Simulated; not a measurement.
Worked example: self-consistent single point of a sheet of BeBr2 (3 atoms in the cell) in the unnamed code.

Method of the run: PBE, PAW files at level accurate (plane waves; the unnamed code).

```
BeBr2
1.0
    2.96636     0.00000     0.00000
   -1.48318     2.56894     0.00000
    0.00000     0.00000    16.79024
Be Br
1 2
Direct
  0.66667   0.33333   0.50000
  0.33333   0.66667   0.41691
  0.33333   0.66667   0.58309
```

Reference input (self-consistent single point, DFT, PBE, plane waves, default PAW files): kpoints.mp_grid.grid = 9 9 1; hamiltonian.xc = pbe; hamiltonian.pseudopotentials = {kind: paw} (the program's default PAW files); scf.occupations.method = fermi_dirac; scf.occupations.width = 0.1 eV. This run's input differs from it in these lines:

Input for the unnamed code:
```diff
@@ -17,2 +17,3 @@
     kind: paw
+    level: accurate
 scf:
```

The program printed (abridged):

```
SCF iter   1: F=—  HF=-12675.386675 eV  |F-HF|=—  |Δ(HF+E_count)|=         —  Δρ=2.04e-2  dr2=9.26e-1  ethr=2.38e-3  ⟨swp⟩=1.2  Hψ=2155  notcnv=0
all-band conjugate gradients solve this SCF's bands
preconditioner: auto → none
SCF iter   2: F=—  HF=-12675.268985 eV  |F-HF|=—  |Δ(HF+E_count)|=   1.18e-1  Δρ=1.14e-2  dr2=5.48e-1  ethr=2.38e-3  ⟨swp⟩=4.6  Hψ=685  notcnv=0
   [... lines left out ...]
SCF iter   5: F=—  HF=-12675.144228 eV  |F-HF|=—  |Δ(HF+E_count)|=   6.46e-5  Δρ=3.24e-4  dr2=8.43e-5  ethr=7.11e-6  ⟨swp⟩=2.0  Hψ=372  notcnv=0
SCF iter   6: F=—  HF=-12675.144321 eV  |F-HF|=—  |Δ(HF+E_count)|=   9.24e-5  Δρ=5.05e-5  dr2=5.98e-6  ethr=2.22e-7  ⟨swp⟩=2.2  Hψ=392  notcnv=0
SCF iter   7: F=—  HF=-12675.144319 eV  |F-HF|=—  |Δ(HF+E_count)|=   1.40e-6  Δρ=1.09e-5  dr2=1.50e-7  ethr=1.57e-8  ⟨swp⟩=3.7  Hψ=580  notcnv=0
SCF iter   8: F=-12675.144319 eV  HF=-12675.144319 eV  |F-HF|=1.72e-9  |Δ(HF+E_count)|=   1.99e-8  Δρ=1.43e-6  dr2=2.97e-9  ethr=2.63e-10  ⟨swp⟩=9.0  Hψ=1325  notcnv=0
SCF 1 converged in 8 iterations: F = -12675.144319 eV  dr2 = 2.97e-9
Free energy (F): -12675.144319 eV
Internal energy: -12675.144230 eV  (E = F + TS)
E sigma→0 (E₀):  -12675.144275 eV
Entropy (-TS):   -0.000089 eV (-0.030 meV/atom)
Fermi energy:    2.820831 eV
--- Forces (eV/Å), atoms counted from 1 ---
  atom   1  Be     0.00000000    -0.00000000     0.00000000
  atom   2  Br    -0.00000000     0.00000000    -2.83669305
  atom   3  Br     0.00000000     0.00000000     2.83669305
--- Stress (GPa, compression-positive) ---
       17.999864      -0.000000       0.000000
       -0.000000      17.999864       0.000000
        0.000000       0.000000       9.911256
  P = ⅓ Tr σ = 15.3037 GPa (153.037 kbar)
  The stress holds the Pulay correction. Without it, at fixed plane waves, as pw.x and ABINIT print it: P = 15.3011 GPa
```

The run converged in 8 iterations. Against the reference run the largest force moves little (2.846 to 2.837 eV/Å) and the gap on the mesh hardly changes (1.549 to 1.558 eV). The full log also holds: “WARN basis.ecutwfc = 1007 eV, the default”.

The starting cell was generated: these elements placed on a structure prototype, without a prior relaxation; it need not be a known phase or ordering of this composition. Its lattice was rescaled in the plane by a random factor within 2.5 % of one. Forces in this geometry exceed 1 eV/Å.
